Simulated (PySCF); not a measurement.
Gas-phase reaction: 2 AlO + 3 H2O2 = 2 Al(OH)3 + O2

Energies from PySCF, thermal terms from the rigid-rotor harmonic-oscillator model, ideal gas at 1 bar. S°(298 K) at PBE0/def2-TZVP differs from the NASA 1993 table for H2O2 (-8 J/mol/K); whether the harmonic model or the table's entry is off was not settled. † marks an energy on the PBE0/def2-TZVP geometry and frequencies; other levels use their own. 6-31G* has spherical d functions here. Open shells (unrestricted): AlO (multiplicity 2), O2 (multiplicity 3); the rest are closed-shell singlets. B3LYP is the form with VWN-RPA correlation. No R ln 2 is added for the mirror-image form of H2O2. Al(OH)3: computed as isolated molecules; such fragments, hydroxides, amides, oligomers or adducts are transient or little studied in the gas. The harmonic model lacks anharmonicity and excited electronic states, which grow with temperature; levels with a mode under 35 cm⁻¹ are left out. Internal rotation in H2O2 is treated as a harmonic vibration of one conformer, which makes the entropy rough.

ΔH° and ΔS° at 298 K: B3LYP/6-31G* -1591 kJ, -305 J/K; B3LYP/def2-TZVP† -1662 kJ, -304 J/K; BLYP/def2-TZVP† -1561 kJ, -304 J/K; M06-2X/def2-TZVP† -1763 kJ, -304 J/K.

Task: With the heat capacities included, give log10 K (1 bar) at 600, 1200, 1400, 1600, 1800 K from B3LYP/6-31G*, B3LYP/def2-TZVP†, BLYP/def2-TZVP†, M06-2X/def2-TZVP†.

Result: 
```
T (K)  B3LYP/6-31G*  B3LYP/def2-TZVP†  BLYP/def2-TZVP†  M06-2X/def2-TZVP†
-----  ------------  ----------------  ---------------  -----------------
600           122.9             129.2            120.4              138.0
1200           54.5              57.8             53.4               62.2
1400           44.8              47.7             43.9               51.4
1600           37.6              40.1             36.8               43.4
1800           32.0              34.3             31.3               37.2
```
